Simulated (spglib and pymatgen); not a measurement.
Space group C2/c (No. 15); a = 10.0195 Å, b = 5.0038 Å, c = 10.1831 Å, α = 90.00°, β = 115.23°, γ = 90.00°

```csv
atom,site,symmetry,x,y,z
V,4e,2,0.0000,0.5449,0.2500
Ag,8f,1,0.2393,0.4542,0.0951
Ag,4a,-1,0.0000,0.0000,0.0000
O,8f,1,0.3793,0.2450,0.2904
O,8f,1,0.0953,0.3411,0.3973
```

Which lines does a powder of this crystal give with Co Kα radiation (λ = 1.79026 Å)?

Simulated powder pattern, Co Kα, λ = 1.79026 Å (kinematic, ideal powder, no thermal factors, no anomalous dispersion; the 30 strongest lines at most, above 1 %, up to 2θ = 90°):

```tsv
2θ (°)	d (Å)	I/Imax (%)	hkl
22.41	4.606	19	(002)
23.94	4.316	6.6	(-1 1 1)
36.08	2.891	92	(112)
37.76	2.767	4.1	(-3 1 1)
38.46	2.718	100	(-3 1 2)
40.50	2.586	7.2	(310)
41.35	2.535	23	(-2 0 4)
41.93	2.502	23	(020)
46.54	2.266	20	(400)
47.17	2.237	3.4	(-2 2 1)+(-1 1 4)
48.05	2.198	9.3	(022)
49.11	2.154	11	(-3 1 4)
54.97	1.940	6.9	(023)
56.71	1.885	11	(114)
60.35	1.781	20	(-2 2 4)
60.73	1.771	9.5	(204)
61.22	1.758	4.6	(402)
64.00	1.689	6.1	(-2 0 6)
64.41	1.679	20	(420)
67.15	1.619	11	(-6 0 4)
70.44	1.552	7.8	(-1 1 6)
72.77	1.509	8.6	(132)
74.27	1.483	6.5	(-3 3 2)
74.97	1.471	8.1	(-5 1 6)
76.54	1.445	5.3	(224)
77.93	1.423	8.5	(512)
79.61	1.398	3.4	(331)
82.32	1.360	9.5	(-7 1 2)
82.40	1.359	6.5	(-6 2 4)
88.75	1.280	3.3	(-3 3 5)
```

Structure: Materials Project mp-18889, relaxed with DFT. Worked out with spglib and pymatgen to 0.01 Å.
